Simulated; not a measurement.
DFT, PBE, plane waves, the program's default PAW files: Al(111) slab of 4 layers, 2x2, O adatom, atoms displaced (Al16O), unrelaxed, 17 atoms. Basis and mesh were picked for this test and aren't claimed converged.

```yaml
cell: 5.73, 5.73, 28.61 Å; 90, 90, 60°
distance_to_the_nearest_atom: 2.09 to 2.84 Å
task: single point
k mesh: 6×6×1
hamiltonian.xc: pbe
kind_of_files: paw
scf.occupations.method: fermi_dirac
scf.occupations.width: 0.1 eV
output.forces: true
binding of workers (--pin): off
k-point pools (--kpoint-pools): 1
memory maximum (--max-ram): 8GiB
accuracy: medium (default)
basis.precision: auto (default)
basis.xc_grid: 2 (default)
scf.eigensolver.kind: auto (default)
scf.convergence.dr2_threshold: 1e-07 (default)
scf.lower_state_search: light (default)
k-points after symmetry: 20
bands_at_the_start: 44
electrons: 54
plane waves at Γ: 15983
cutoff (eV): 420
FFT grid: 40×40×192
symmetry_operations: 1
```

Settings of this run: scf.mixing.algorithm = anderson, scf.mixing.preconditioner = auto, scf.mixing.ndim = 1, scf.algorithm = auto; 4 threads.

| iteration | dr2 (eV) | Hψ |
|---|---|---|
| 1 | 3.80e0 | 5361 |
| 2 | 1.81e-2 | 1196 |
| 3 | 2.45e-3 | 1424 |
| 4 | 1.06e-3 | 1416 |
| 5 | 7.53e-4 | 1670 |
| 6 | 5.37e-4 | 1512 |
| 7 | 3.84e-4 | 1443 |
| 8 | 2.85e-4 | 1439 |
| 9 | 2.14e-4 | 1419 |
| 10 | 1.68e-4 | 1433 |
| 11 | 1.33e-4 | 1589 |
| 12 | 1.05e-4 | 1513 |
| 13 | 8.10e-5 | 1500 |
| 14 | 6.26e-5 | 1469 |
| … | … | … |
| 21 | 1.19e-5 | 1507 |
| 22 | 9.61e-6 | 1479 |
| 23 | 7.66e-6 | 1649 |
| 24 | 5.99e-6 | 1482 |
| 25 | 4.72e-6 | 1461 |
| 26 | 3.71e-6 | 1514 |
| 27 | 2.89e-6 | 1457 |
| 28 | 2.29e-6 | 1459 |
| … | … | … |
| 34 | 5.42e-7 | 1524 |
| 35 | 4.25e-7 | 1521 |
| 36 | 3.30e-7 | 1510 |
| 37 | 2.56e-7 | 1432 |
| 38 | 2.01e-7 | 1483 |
| 39 | 1.57e-7 | 1520 |
| 40 | 1.25e-7 | 1499 |
| 41 | 9.76e-8 | 3068 |

It converged after 41 SCF iterations (all cycles of the run, searches included).

The cycle is slow. Which setting should be changed?

This is not unique; one that fits is scf.mixing.ndim = not set (8 SCF iterations (all cycles of the run, searches included)) or scf.mixing.ndim = 4 (8 SCF iterations (all cycles of the run, searches included)) or scf.mixing.ndim = 16 (8 SCF iterations (all cycles of the run, searches included)), all else kept. The first change moves the result by: energy under 0.001 meV/atom, forces (largest component) 0.088 meV/Å. Counts are of single runs.

Keys are those of the program.
